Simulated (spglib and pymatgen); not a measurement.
Simulated powder pattern, Fe Kα, λ = 1.93735 Å (kinematic, ideal powder, no thermal factors, no anomalous dispersion; the 14 strongest lines at most, above 1 %, up to 2θ = 90°):

```tsv
2θ (°)	I/Imax (%)
16.13	1.5
32.60	28
33.72	5.3
42.07	91
44.47	100
54.21	29
58.89	9.0
61.01	30
70.90	11
71.55	1.5
76.05	21
78.56	34
83.56	2.1
89.92	5.5
```

Q: To which candidate does the pattern belong?
A. ScHCl, R-3m, hexagonal axes (No. 166), a = b = 3.4953 Å, c = 27.6950 Å, α = β = 90.00°, γ = 120.00°
B. RbCaH3, Pm-3m (No. 221), a = b = c = 4.5210 Å, α = β = γ = 90.00°
C. CaHCl, P4/nmm, origin choice 1 (No. 129), a = b = 3.8167 Å, c = 6.9028 Å, α = β = γ = 90.00°
D. Eu2H3Cl, P-3m1 (No. 164), a = b = 4.0318 Å, c = 6.7550 Å, α = β = 90.00°, γ = 120.00°

A: C, CaHCl, P4/nmm, origin choice 1 (No. 129), a = b = 3.8167 Å, c = 6.9028 Å, α = β = γ = 90.00°

Other candidates: Eu2H3Cl, DFT-relaxed, Materials Project mp-1018693; RbCaH3, DFT-relaxed, Materials Project mp-23949; ScHCl, DFT-relaxed, Materials Project mp-24081.

Structure: Materials Project mp-23859, relaxed with DFT. Analysis: spglib and pymatgen, 0.01 Å.
